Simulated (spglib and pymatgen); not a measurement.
```cif
data_As4Lu4O16
_chemical_formula_sum 'Lu4 As4 O16'
_space_group_name_H-M_alt 'I41/amd :1'
_space_group_IT_number 141
_space_group_name_Hall 'I 4bw 2bw -1bw'
_cell_length_a 6.91074
_cell_length_b 6.91074
_cell_length_c 6.21900
_cell_angle_alpha 90.000
_cell_angle_beta 90.000
_cell_angle_gamma 90.000
loop_
_atom_site_label
_atom_site_type_symbol
_atom_site_symmetry_multiplicity
_atom_site_Wyckoff_symbol
_atom_site_fract_x
_atom_site_fract_y
_atom_site_fract_z
_atom_site_occupancy
Lu1 Lu 4 a 0.00000 0.00000 0.00000 1
As1 As 4 b 0.00000 0.00000 0.50000 1
O1 O 16 h 0.31578 0.00000 0.07053 1
```

Q: How many optical modes are there at Γ, of which symmetry, and which show in IR and Raman spectra?

A: Point group 4/mmm, 12 atoms in the primitive cell, 36 modes. Γ = 2A1g + A2g + 4B1g + B2g + 5Eg + A1u + 4A2u + B1u + 2B2u + 5Eu. Acoustic: A2u + Eu. IR active: 3A2u + 4Eu. Raman active: 2A1g + 4B1g + B2g + 5Eg. Silent: A2g + A1u + B1u + 2B2u. (Labels as in phonopy's character tables, standard setting.)

The structure is the DFT-relaxed one (GGA, GGA+U or r2SCAN) of Materials Project entry mp-7644. Worked out with spglib and pymatgen to 0.01 Å.
